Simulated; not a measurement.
Bond stretch in SMILES OC (CH₄O). The C1–H6 bond (C1 also carries H, H, O; H6 carries nothing else) is pulled apart rigidly from the PBE0/def2-TZVP optimised geometry.

Computed with FIC MRCISD+Q on CASSCF(2,2)/cc-pVTZ, frozen core run with an electronic-structure code.

Relative to R = 1.10 Å, what are the energies at R = 0.99, 1.18, 1.62, 1.82 Å?

20.7 kJ/mol at 0.99 Å, 9.5 kJ/mol at 1.18 Å, 173.6 kJ/mol at 1.62 Å, 248.4 kJ/mol at 1.82 Å.
